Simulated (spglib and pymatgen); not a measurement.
**NbCrGe structure problem**

```
NbCrGe
1.0
    6.76982     0.00000     0.00000
   -3.38491     5.86284     0.00000
    0.00000     0.00000     3.37734
Nb Cr Ge
3 3 3
Direct
  0.00000   0.59579   0.50000
  0.59579   0.00000   0.50000
  0.40421   0.40421   0.50000
  0.25627   0.00000   0.00000
  0.74373   0.74373   0.00000
  0.00000   0.25627   0.00000
  0.66667   0.33333   0.00000
  0.33333   0.66667   0.00000
  0.00000   0.00000   0.50000
```

Question: Give the reciprocal lattice vectors (with 2π) and the volume of the Brillouin zone.

Answer: rows in 1/Å:
```
0.9281  0.5358  0.0000
0.0000  1.0717  0.0000
0.0000  0.0000  1.8604
```

Zone volume 1.850 Å⁻³.

Question: Reduce the Γ-centred 4×4×7 Monkhorst–Pack mesh by symmetry and time reversal: how many points are left?

Answer: 16 of 112.

Question: Give a standard band path and its points in this reciprocal basis.

Answer: One answer among several that fit: the path of Hinuma et al. (seekpath, lattice type hP2): Γ–M, M–K, K–Γ, Γ–A, A–L, L–H, H–A, L–M, H–K.

```csv
point,k1,k2,k3
Γ,0.0000,0.0000,0.0000
M,0.5000,0.0000,0.0000
K,0.3333,0.3333,0.0000
A,0.0000,0.0000,0.5000
L,0.5000,0.0000,0.5000
H,0.3333,0.3333,0.5000
```

Structure: Materials Project mp-21440, relaxed with DFT. By spglib and pymatgen, symprec 0.01 Å.
